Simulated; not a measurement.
# A single-molecule junction: chlorophenylene with direct metal-carbon ends, between Al atomic chains

Where do the molecule's levels lie against the Fermi level, and what passes?

Method: DFT PBE, plane waves, PAW; relaxation of a junction, electrodes held but for their tips, in the first sound run; inputs show where later runs differ.

### 1. Set-up

The cell holds 22 atoms: 12 Al, 6 C, 1 Cl and 3 H. Its edges and angles: a = 11.350 Å, b = 7.000 Å, c = 33.105 Å, α = 90.0°, β = 90.0°, γ = 90.0°. Electrodes: Al atomic chain; the apex atoms were set 6.595 Å apart; the free molecule is Clc1ccccc1. Regions: lower lead, 6 atoms (6 Al); bridge, 10 atoms (6 C, 1 Cl and 3 H); upper lead, 6 atoms (6 Al). Vacuum lies along a and b. The structure is stacked along c, and the current runs across the ab planes.

### 2. Relaxation of the scattering region

The bridge and the electrodes' tips relax, while 8 atoms stay at the lead's spacing, so that the ends still repeat as a lead.

The input, input.yaml:

```yaml
crystal:
  lattice:
    - [11.35, 0.0, 0.0]
    - [0.0, 7.0, 0.0]
    - [0.0, 0.0, 33.1052981594]
  atoms:
    - { symbol: Al, position: [0.475577762, 0.50000021, 0.0] }
    - { symbol: Al, position: [0.475577762, 0.50000021, 0.072798015] }
    - { symbol: Al, position: [0.475577762, 0.50000021, 0.14559603] }
    - { symbol: Al, position: [0.475577762, 0.50000021, 0.218394046] }
    - { symbol: Al, position: [0.475577762, 0.50000021, 0.291192061] }
    - { symbol: Al, position: [0.475577762, 0.50000021, 0.363990076] }
    - { symbol: C, position: [0.475862548, 0.500000182, 0.421414336] }
    - { symbol: C, position: [0.582476216, 0.500000187, 0.442427581] }
    - { symbol: C, position: [0.582127555, 0.500000002, 0.484542537] }
    - { symbol: Cl, position: [0.713523144, 0.499999854, 0.510481714] }
    - { symbol: C, position: [0.476062977, 0.499999992, 0.505787806] }
    - { symbol: C, position: [0.369534212, 0.50000003, 0.484724006] }
    - { symbol: C, position: [0.369507429, 0.500000059, 0.442568587] }
    - { symbol: H, position: [0.665126533, 0.499999895, 0.425870065] }
    - { symbol: H, position: [0.286614546, 0.49999979, 0.501160641] }
    - { symbol: H, position: [0.286476856, 0.49999998, 0.426177261] }
    - { symbol: Al, position: [0.475577762, 0.50000021, 0.563211909] }
    - { symbol: Al, position: [0.475577762, 0.50000021, 0.636009924] }
    - { symbol: Al, position: [0.475577762, 0.50000021, 0.708807939] }
    - { symbol: Al, position: [0.475577762, 0.50000021, 0.781605954] }
    - { symbol: Al, position: [0.475577762, 0.50000021, 0.85440397] }
    - { symbol: Al, position: [0.475577762, 0.50000021, 0.927201985] }
kpoints:
  mp_grid: { grid: [1, 1, 2] }
scf:
  occupations: { method: fermi_dirac, width: 0.1 }
hamiltonian:
  xc: pbe
relax:
  constraints: [{ sites: [0, 1, 2, 3, 18, 19, 20, 21] }]
  f_tol: 0.05
  max_steps: 35
```

Launch:

```
$ dft run input.yaml --threads 8 --pin off --max-ram 16384MiB --backend cpu --events-out ev --progress --plain --runs-dir out
```

Numbers of over 12 decimals in the logs are rounded to 6 here.

The program printed:

```text
Warning: the atoms were moved onto the symmetric positions of the space group found under crystal.symmetry.tolerance 1.0e-5 (fractional; no operation is sought that the atoms, as they stand in a round, miss by more than twice it, and no atom is moved by as much as it), and the run uses the moved positions. Before a round's move an operation carried an atom to 4.53e-6 Å from where it should land, the largest such dist [...]
Engine: dft, aarch64-unknown-linux-gnu
Pseudopotentials: kind: paw
Pseudopotential: Al, paw, valence charge 3, recommended cutoff 420 eV (normal), Al.paw
Pseudopotential: C, paw, valence charge 4, recommended cutoff 420 eV (normal), C.paw
Pseudopotential: Cl, paw, valence charge 7, recommended cutoff 420 eV (normal), Cl.paw
Pseudopotential: H, paw, valence charge 1, recommended cutoff 420 eV (normal), H.paw
Functional definition: PBE
  parameter kappa = 0.804
  parameter beta = 0.066725
  exchange = pbe_x(kappa = kappa, mu = beta*pi^2/3)
  correlation = pbe_c(beta = beta)
Crystal: 22 atoms, lattice volume = 2630.216 Å³
Basis set: ecut = 420 eV, 51409 PW (Γ), exchange–correlation on 160×96×450 points (8 copies of the dense FFT grid, shifted against one another)
Bands: 57, of which v1, the nominal top of the filled ones, is band 35 counted from 1 (34 counted from 0)
Symmetry: 2 space group operations
Space group: Pm (ITA 6), of the structure as read, at distance tolerance 1.4e-4 Å
k-points: 2
Non-local potential: Al, projectors of the file, l = 0: 2, l = 1: 2, l = 2: 1
Non-local potential: C, projectors of the file, l = 0: 2, l = 1: 2, l = 2: 1
Non-local potential: Cl, projectors of the file, l = 0: 2, l = 1: 2, l = 2: 2
Non-local potential: H, projectors of the file, l = 0: 2, l = 1: 1
PAW form: soft (Blöchl's): semilocal exchange-correlation on the pseudo side does not see the compensation charge
PAW one-centre angular grid: Al, 110 points (default); XC on 64 Gauss nodes
PAW one-centre angular grid: C, 110 points (default); XC on 64 Gauss nodes
PAW one-centre angular grid: Cl, 110 points (default); XC on 64 Gauss nodes
PAW one-centre angular grid: H, 110 points (default); XC on 64 Gauss nodes
Initial density: superposition of atomic densities (neutral atoms: chi_scale 0, normalization atom), corrected by the library's trained network
Initial wavefunctions: pseudopotential atomic-orbital guess
Functional: x = pbe(κ = 0.804, μ = 0.219515), c = pbe(β = 0.066725)
SCF iter   1: F=—  HF=-9059.042044 eV  |F-HF|=—  |Δ(HF+E_count)|=         —  Δρ=2.82e-3  dr2=3.41e0  ethr=1.77e-3  ⟨swp⟩=21.0  Hψ=952  notcnv=0
preconditioner: auto → LDOS  [metal: Δε(μ)=0.118 eV  Ē_g=5.725 eV  σ=0.100 eV  W_gap=0.29  n_scr=156 (ndim 8)  ℏωp=5.5 eV  f_vac=0.623  D(μ)=16.21/eV (n_scr^D=42)  β→1.0]
SCF iter   2: F=—  HF=-9058.902778 eV  |F-HF|=—  |Δ(HF+E_count)|=   1.39e-1  Δρ=2.15e-3  dr2=1.70e0  ethr=1.77e-3  ⟨swp⟩=5.0  Hψ=206  notcnv=0  defer=2
SCF iter   3: F=—  HF=-9058.846220 eV  |F-HF|=—  |Δ(HF+E_count)|=   5.66e-2  Δρ=9.08e-4  dr2=7.85e-2  ethr=1.77e-3  ⟨swp⟩=3.5  Hψ=157  notcnv=0  defer=1
SCF iter   4: F=—  HF=-9058.837911 eV  |F-HF|=—  |Δ(HF+E_count)|=   8.31e-3  Δρ=4.60e-4  dr2=9.11e-3  ethr=1.12e-4  ⟨swp⟩=2.0  Hψ=189  notcnv=0  defer=1
SCF iter   5: F=—  HF=-9058.836584 eV  |F-HF|=—  |Δ(HF+E_count)|=   1.33e-3  Δρ=1.46e-4  dr2=2.69e-3  ethr=1.30e-5  ⟨swp⟩=2.0  Hψ=160  notcnv=0  defer=1
SCF iter   6: F=—  HF=-9058.836634 eV  |F-HF|=—  |Δ(HF+E_count)|=   4.96e-5  Δρ=5.14e-5  dr2=1.43e-4  ethr=3.84e-6  ⟨swp⟩=2.0  Hψ=152  notcnv=0  defer=1
SCF iter   7: F=—  HF=-9058.836649 eV  |F-HF|=—  |Δ(HF+E_count)|=   1.54e-5  Δρ=3.17e-5  dr2=7.49e-5  ethr=2.04e-7  ⟨swp⟩=2.0  Hψ=187  notcnv=0  defer=1
SCF iter   8: F=-9058.836638 eV  HF=-9058.836646 eV  |F-HF|=7.35e-6  |Δ(HF+E_count)|=   3.35e-6  Δρ=1.23e-5  dr2=1.26e-5  ethr=8.93e-8  ⟨swp⟩=4.0  Hψ=331  notcnv=0
SCF 1 converged in 8 iterations: F = -9058.836638 eV  dr2 = 1.26e-5
  greatest PAW one-centre occupation: 0.908 electrons in one spin orbital (limit 2), on the Cl atom at site 9 (counted from 0), in its partial waves of l = 0
relax step   1: F+E_penalty+E_count = -9058.83663844 eV  Δ(F+E_penalty+E_count) = +0.000e0 eV  max|allowed force component| = 1.093e0 eV/Å  Δτ_max = 0.0000 Å  (8 SCF iters, dr2 threshold 6.25e-5 eV, accepted)
Initial density: handed on by an earlier stage of this run
Initial wavefunctions: those handed on with the density
iter 1 solved again at ethr=1.84e-4 eV; its pass at ethr=3.10e-3 eV (dr2=1.29e-1 eV) is discarded
SCF iter   1: F=—  HF=-9058.944245 eV  |F-HF|=—  |Δ(HF+E_count)|=         —  Δρ=1.25e-3  dr2=1.39e-1  ethr=1.84e-4  ⟨swp⟩=1.0  Hψ=382  notcnv=0  defer=1
preconditioner: auto → LDOS  [metal: Δε(μ)=0.102 eV  Ē_g=5.653 eV  σ=0.100 eV  W_gap=0.25  n_scr=156 (ndim 8)  ℏωp=5.4 eV  f_vac=0.622  D(μ)=17.91/eV (n_scr^D=60)  β→1.0]
SCF iter   2: F=—  HF=-9058.939242 eV  |F-HF|=—  |Δ(HF+E_count)|=   5.00e-3  Δρ=8.01e-4  dr2=3.82e-2  ethr=1.84e-4  ⟨swp⟩=2.0  Hψ=160  notcnv=0  defer=1
SCF iter   3: F=—  HF=-9058.933144 eV  |F-HF|=—  |Δ(HF+E_count)|=   6.10e-3  Δρ=2.36e-4  dr2=3.14e-3  ethr=5.45e-5  ⟨swp⟩=2.0  Hψ=161  notcnv=0  defer=1
SCF iter   4: F=—  HF=-9058.932772 eV  |F-HF|=—  |Δ(HF+E_count)|=   3.72e-4  Δρ=8.30e-5  dr2=5.38e-4  ethr=4.48e-6  ⟨swp⟩=2.0  Hψ=179  notcnv=0  defer=1
SCF iter   5: F=—  HF=-9058.932817 eV  |F-HF|=—  |Δ(HF+E_count)|=   4.52e-5  Δρ=6.01e-5  dr2=2.27e-4  ethr=7.68e-7  ⟨swp⟩=2.0  Hψ=174  notcnv=0  defer=1
SCF iter   6: F=-9058.932782 eV  HF=-9058.932792 eV  |F-HF|=1.07e-5  |Δ(HF+E_count)|=   2.46e-5  Δρ=1.82e-5  dr2=2.03e-5  ethr=1.07e-7  ⟨swp⟩=3.5  Hψ=431  notcnv=0
SCF 2 converged in 6 iterations: F = -9058.932782 eV  dr2 = 2.03e-5
relax step   2: F+E_penalty+E_count = -9058.93278177 eV  Δ(F+E_penalty+E_count) = -9.614e-2 eV  max|allowed force component| = 6.208e-1 eV/Å  Δτ_max = 0.0633 Å  (6 SCF iters, dr2 threshold 7.46e-5 eV, accepted)
SCF iter   1: F=—  HF=-9058.970380 eV  |F-HF|=—  |Δ(HF+E_count)|=         —  Δρ=1.12e-3  dr2=5.39e-2  ethr=2.75e-3  ⟨swp⟩=3.5  Hψ=267  notcnv=0  defer=1
preconditioner: auto → LDOS  [metal: Δε(μ)=0.100 eV  Ē_g=5.647 eV  σ=0.100 eV  W_gap=0.25  n_scr=156 (ndim 8)  ℏωp=5.4 eV  f_vac=0.623  D(μ)=17.90/eV (n_scr^D=60)  β→1.0]
SCF iter   2: F=—  HF=-9058.967728 eV  |F-HF|=—  |Δ(HF+E_count)|=   2.65e-3  Δρ=5.11e-4  dr2=1.23e-2  ethr=7.70e-5  ⟨swp⟩=4.5  Hψ=250  notcnv=0
SCF iter   3: F=—  HF=-9058.966047 eV  |F-HF|=—  |Δ(HF+E_count)|=   1.68e-3  Δρ=2.28e-4  dr2=2.59e-3  ethr=1.75e-5  ⟨swp⟩=2.0  Hψ=192  notcnv=0
[...]
relax step   7: F+E_penalty+E_count = -9058.98376922 eV  Δ(F+E_penalty+E_count) = -6.721e-3 eV  max|allowed force component| = 5.737e-2 eV/Å  Δτ_max = 0.0934 Å  (9 SCF iters, accepted)
relax step   8: F+E_penalty+E_count = -9058.99589801 eV  Δ(F+E_penalty+E_count) = -1.213e-2 eV  max|allowed force component| = 1.293e-1 eV/Å  Δτ_max = 0.1454 Å  (9 SCF iters, accepted)
relax step   9: F+E_penalty+E_count = -9059.03305940 eV  Δ(F+E_penalty+E_count) = -3.716e-2 eV  max|allowed force component| = 2.376e-1 eV/Å  Δτ_max = 0.1940 Å  (7 SCF iters, dr2 threshold 1.54e-5 eV, accepted)
relax step  10: F+E_penalty+E_count = -9059.09499965 eV  Δ(F+E_penalty+E_count) = -6.194e-2 eV  max|allowed force component| = 3.325e-1 eV/Å  Δτ_max = 0.1965 Å  (6 SCF iters, dr2 threshold 5.65e-5 eV, accepted)
relax step  11: F+E_penalty+E_count = -9059.17425310 eV  Δ(F+E_penalty+E_count) = -7.925e-2 eV  max|allowed force component| = 3.745e-1 eV/Å  Δτ_max = 0.1949 Å  (6 SCF iters, dr2 threshold 1.00e-4 eV, accepted)
relax step  12: F+E_penalty+E_count = -9059.25824368 eV  Δ(F+E_penalty+E_count) = -8.399e-2 eV  max|allowed force component| = 3.085e-1 eV/Å  Δτ_max = 0.1953 Å  (6 SCF iters, dr2 threshold 1.00e-4 eV, accepted)
relax step  13: F+E_penalty+E_count = -9059.33855994 eV  Δ(F+E_penalty+E_count) = -8.032e-2 eV  max|allowed force component| = 2.356e-1 eV/Å  Δτ_max = 0.1906 Å  (6 SCF iters, dr2 threshold 6.46e-5 eV, accepted)
relax step  14: F+E_penalty+E_count = -9059.42686053 eV  Δ(F+E_penalty+E_count) = -8.830e-2 eV  max|allowed force component| = 3.543e-1 eV/Å  Δτ_max = 0.1964 Å  (7 SCF iters, dr2 threshold 3.24e-5 eV, accepted)
relax step  15: F+E_penalty+E_count = -9059.51853670 eV  Δ(F+E_penalty+E_count) = -9.168e-2 eV  max|allowed force component| = 3.754e-1 eV/Å  Δτ_max = 0.1907 Å  (6 SCF iters, dr2 threshold 7.32e-5 eV, accepted)
relax step  16: F+E_penalty+E_count = -9059.59287161 eV  Δ(F+E_penalty+E_count) = -7.433e-2 eV  max|allowed force component| = 2.271e-1 eV/Å  Δτ_max = 0.1950 Å  (6 SCF iters, dr2 threshold 1.00e-4 eV, accepted)
relax step  17: F+E_penalty+E_count = -9059.61276044 eV  Δ(F+E_penalty+E_count) = -1.989e-2 eV  max|allowed force component| = 1.586e-1 eV/Å  Δτ_max = 0.2000 Å  (7 SCF iters, dr2 threshold 1.89e-5 eV, accepted)
relax step  18: F+E_penalty+E_count = -9059.61676686 eV  Δ(F+E_penalty+E_count) = -4.006e-3 eV  max|allowed force component| = 1.096e-1 eV/Å  Δτ_max = 0.0935 Å  (7 SCF iters, dr2 threshold 9.21e-6 eV, accepted)
relax step  19: F+E_penalty+E_count = -9059.62055537 eV  Δ(F+E_penalty+E_count) = -3.789e-3 eV  max|allowed force component| = 1.001e-1 eV/Å  Δτ_max = 0.0386 Å  (7 SCF iters, dr2 threshold 5.74e-6 eV, accepted)
relax step  20: F+E_penalty+E_count = -9059.62224671 eV  Δ(F+E_penalty+E_count) = -1.691e-3 eV  max|allowed force component| = 1.957e-2 eV/Å  Δτ_max = 0.0281 Å  (6 SCF iters, dr2 threshold 4.79e-6 eV, accepted)
iter 1 solved again at ethr=3.31e-9 eV; its pass at ethr=3.10e-3 eV (dr2=2.32e-6 eV) is discarded
SCF iter   1: F=—  HF=-9059.621947 eV  |F-HF|=—  |Δ(HF+E_count)|=         —  Δρ=5.50e-6  dr2=2.33e-6  ethr=3.31e-9  ⟨swp⟩=1.0  Hψ=280  notcnv=0
preconditioner: auto → LDOS  [metal: Δε(μ)=0.109 eV  Ē_g=5.653 eV  σ=0.100 eV  W_gap=0.25  n_scr=156 (ndim 8)  ℏωp=5.5 eV  f_vac=0.615  D(μ)=16.59/eV (n_scr^D=46)  β→1.0]
SCF iter   2: F=—  HF=-9059.622248 eV  |F-HF|=—  |Δ(HF+E_count)|=   3.01e-4  Δρ=5.00e-6  dr2=1.22e-6  ethr=3.31e-9  ⟨swp⟩=2.0  Hψ=187  notcnv=0
SCF iter   3: F=—  HF=-9059.622248 eV  |F-HF|=—  |Δ(HF+E_count)|=   6.18e-8  Δρ=3.53e-6  dr2=6.93e-7  ethr=1.75e-9  ⟨swp⟩=2.0  Hψ=166  notcnv=0
SCF iter   4: F=—  HF=-9059.622248 eV  |F-HF|=—  |Δ(HF+E_count)|=   6.21e-8  Δρ=1.26e-6  dr2=1.05e-7  ethr=9.90e-10  ⟨swp⟩=2.0  Hψ=165  notcnv=0
SCF iter   5: F=-9059.622248 eV  HF=-9059.622248 eV  |F-HF|=6.17e-9  |Δ(HF+E_count)|=   1.29e-8  Δρ=4.74e-7  dr2=1.22e-8  ethr=1.43e-10  ⟨swp⟩=4.5  Hψ=333  notcnv=0
SCF 21 converged in 5 iterations: F = -9059.622248 eV  dr2 = 1.22e-8
relax step  21: F+E_penalty+E_count = -9059.62224780 eV  Δ(F+E_penalty+E_count) = -1.087e-6 eV  max|allowed force component| = 1.969e-2 eV/Å  Δτ_max = 0.0000 Å  (5 SCF iters, accepted)
SCF converged after 5 iterations
Free energy (F): -9059.622248 eV
Harris-Foulkes:  -9059.622248 eV  (|F-HF|=6.17e-9)
Internal energy: -9059.077835 eV  (E = F + TS)
E sigma→0 (E₀):  -9059.350041 eV
Entropy (-TS):   -0.544413 eV (-24.746 meV/atom)
Fermi energy:    -2.686478 eV
--- Per-component energies (eV) ---
  E_band       = -591.761878
  E_kinetic    = 964.346989
  E_local      = -9319.311355  (includes V_loc(G=0)·N_el)
  E_nonlocal   = 333.456040
  E_hartree    = 4159.910605
  E_xc         = -859.545190
  E_vxc        = -806.696747  (∫ρ·V_xc dr)
  E_paw        = -6864.701530  (= ΣΔE_a)
  E_vpaw       = -83.373124  (= ΣTr[D̂ρ^β])
  E_aug_tail   = -0.004000  (compensation charges beyond the density's cutoff)
  E_ewald      = 2526.770605
  E_smearing   = -0.544413  (= −TS)
  E_closure    = -0.000000  (closes the sum)
  Σ components = -9059.622248   (vs F -9059.622248, Δ=0.00e0)
--- Forces (eV/Å), atoms counted from 1 ---
  atom   1  Al    -0.00149329    -0.00000000     0.01173480
  atom   2  Al    -0.05555665    -0.00000000     0.01142016
  atom   3  Al     0.13168615    -0.00000000    -0.34426022
  atom   4  Al    -0.09529114     0.00000000     1.03360852
  atom   5  Al     0.00047601     0.00000000    -0.00319148
  atom   6  Al     0.00148521    -0.00000000    -0.00869880
  atom   7  C      0.00611879    -0.00000000     0.01969318
  atom   8  C     -0.01869702     0.00000000    -0.00926825
  atom   9  C      0.01334882    -0.00000000     0.00545867
  atom  10  Cl     0.00196556    -0.00000000     0.00023763
  atom  11  C     -0.00683199    -0.00000000     0.01095985
  atom  12  C     -0.01662119    -0.00000000    -0.00816620
  atom  13  C     -0.00426341     0.00000000     0.00442554
  atom  14  H      0.00491498     0.00000000    -0.00988663
  atom  15  H      0.00380295     0.00000000    -0.00279698
  atom  16  H      0.00796086     0.00000000    -0.00242022
  atom  17  Al     0.00268137     0.00000000    -0.00262981
  atom  18  Al     0.00110031    -0.00000000    -0.00562955
  atom  19  Al     0.10409505    -0.00000000    -1.09276846
  atom  20  Al    -0.14061419    -0.00000000     0.39374551
  atom  21  Al     0.05760180     0.00000000     0.00764134
  atom  22  Al     0.00214147     0.00000000    -0.00921470
  max |Σ_I F_I| component: 1.04e-5 eV/Å
--- Relaxed structure (21 steps of the walk, 20 accepted, 0 SCFs on fresh bases) ---
  F+E_penalty+E_count = -9059.62224780 eV   max|allowed force component| = 1.969e-2 eV/Å
  atoms:
    - { symbol: Al, position: [0.475578, 0.5, 0.0] }
    - { symbol: Al, position: [0.475578, 0.5, 0.072798015] }
    - { symbol: Al, position: [0.475578, 0.5, 0.14559603] }
    - { symbol: Al, position: [0.475578, 0.5, 0.218394046] }
    - { symbol: Al, position: [0.569346, 0.5, 0.290842] }
    - { symbol: Al, position: [0.447777, 0.5, 0.359578] }
    - { symbol: C, position: [0.464953, 0.5, 0.420374] }
    - { symbol: C, position: [0.572533, 0.5, 0.441943] }
    - { symbol: C, position: [0.571319, 0.5, 0.484054] }
    - { symbol: Cl, position: [0.707882, 0.5, 0.510140] }
    - { symbol: C, position: [0.469168, 0.5, 0.507965] }
    - { symbol: C, position: [0.362556, 0.5, 0.486051] }
    - { symbol: C, position: [0.360664, 0.5, 0.443772] }
    - { symbol: H, position: [0.657142, 0.500000, 0.426280] }
    - { symbol: H, position: [0.278742, 0.500000, 0.502331] }
    - { symbol: H, position: [0.274772, 0.5, 0.428737] }
    - { symbol: Al, position: [0.494000, 0.5, 0.568399] }
    - { symbol: Al, position: [0.372861, 0.5, 0.637760] }
    - { symbol: Al, position: [0.475578, 0.5, 0.708807939] }
    - { symbol: Al, position: [0.475578, 0.5, 0.781605954] }
    - { symbol: Al, position: [0.475578, 0.5, 0.85440397] }
    - { symbol: Al, position: [0.475578, 0.5, 0.927201985] }
```

Wall time 1.8 min (8 threads of Arm Neoverse N1, shared host); peak memory 2.4 GiB; 13 min of CPU time.

Relaxation path:

| step | energy less that of the first step (eV) | largest force component (eV/Å) |
| --- | --- | --- |
| 1 | 0.0000 | 1.0926 |
| 2 | -0.0961 | 0.6208 |
| 3 | -0.1290 | 0.2479 |
| 4 | -0.1381 | 0.1297 |
| 5 | -0.1281 | 0.3475 |
| 6 | -0.1404 | 0.0598 |
| 7 | -0.1471 | 0.0574 |
| 8 | -0.1593 | 0.1293 |
| 9 | -0.1964 | 0.2376 |
| 10 | -0.2584 | 0.3325 |
| 11 | -0.3376 | 0.3745 |
| 12 | -0.4216 | 0.3085 |
| 13 | -0.5019 | 0.2356 |
| 14 | -0.5902 | 0.3543 |
| 15 | -0.6819 | 0.3754 |
| 16 | -0.7562 | 0.2271 |
| 17 | -0.7761 | 0.1586 |
| 18 | -0.7801 | 0.1096 |
| 19 | -0.7839 | 0.1001 |
| 20 | -0.7856 | 0.0196 |
| 21 | -0.7856 | 0.0197 |

Relaxation step 5 was tried and not accepted.

The run keeps the 2 symmetry operations that it works with, so distortions that break them were not tested.

The atoms that moved most (Å):

| atom | dx | dy | dz | length |
| --- | --- | --- | --- | --- |
| Al18 | -1.166 | 0.000 | 0.058 | 1.167 |
| Al5 | 1.064 | 0.000 | -0.012 | 1.064 |
| Al6 | -0.316 | 0.000 | -0.146 | 0.348 |
| Al17 | 0.209 | 0.000 | 0.172 | 0.271 |
| H16 | -0.133 | 0.000 | 0.085 | 0.158 |
| C7 | -0.124 | 0.000 | -0.034 | 0.129 |
| C9 | -0.123 | 0.000 | -0.016 | 0.124 |
| C8 | -0.113 | 0.000 | -0.016 | 0.114 |

This step gave:

* energy at zero smearing: -9059.3500 eV

The largest force component on a free atom ends at 0.020 eV/Å, under the limit of 0.05. The apex atoms end 6.93 Å apart, and their nearest bridge atoms lie at 2.02 Å (Al–C) and 2.02 Å (Al–C).

[end of part 1 of 3]

[Logs are printed without paths, hosts, clocks, repeated set-up lines and the standing remarks that a program may print on its own settings, such as how far it seeks lower states.]

[Hosts, paths, dates, database ids (printed as entryN), source tags and the programs' standing remarks are cut or masked in the printed files.]
